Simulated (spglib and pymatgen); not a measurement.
# Hg₃SO₆: one structure

Space group P3₁21 (No. 152); a = b = 7.110 Å, c = 10.133 Å, α = β = 90.00°, γ = 120.00°

```csv
atom,site,symmetry,x,y,z
Hg,6c,1,0.1944,0.5055,0.3169
Hg,3a,.2.,0.2907,0.2907,0.0000
S,3a,.2.,0.7678,0.7678,0.0000
O,6c,1,0.4119,0.1139,0.4301
O,6c,1,0.1471,0.4752,0.0480
O,6c,1,0.1943,0.1585,0.2617
```

Problem. List the spots of the zero-order Laue zone for the beam along [112].

Solution. one of each Friedel pair, out to 0.81 1/Å (kinematic intensities, thin crystal, no double diffraction; above 0.5 % of the strongest):

| hkl | g (1/Å) | d (Å) | I (%) |
|---|---|---|---|
| 1 -1 0 | 0.162 | 6.157 | 1.1 |
| 2 -2 0 | 0.325 | 3.079 | 5.9 |
| 2 0 -1 | 0.339 | 2.946 | 11 |
| 0 2 -1 | 0.339 | 2.946 | 100 |
| 1 -3 1 | 0.441 | 2.268 | 2.6 |
| 4 -2 -1 | 0.571 | 1.751 | 5.7 |
| 2 -4 1 | 0.571 | 1.751 | 5.7 |
| 2 2 -2 | 0.596 | 1.677 | 9.5 |
| 3 1 -2 | 0.618 | 1.618 | 1.6 |
| 4 -4 0 | 0.650 | 1.539 | 9.8 |
| 4 0 -2 | 0.679 | 1.473 | 3.9 |
| 0 4 -2 | 0.679 | 1.473 | 17 |
| 5 -3 -1 | 0.715 | 1.399 | 3.1 |
| 5 -1 -2 | 0.770 | 1.299 | 1.8 |
| 1 -5 2 | 0.770 | 1.299 | 1.2 |
| 5 -5 0 | 0.812 | 1.231 | 1.6 |

Coordinates from mp-560316 of the Materials Project (computed, not measured). (spglib and pymatgen; tolerance 0.01 Å.)
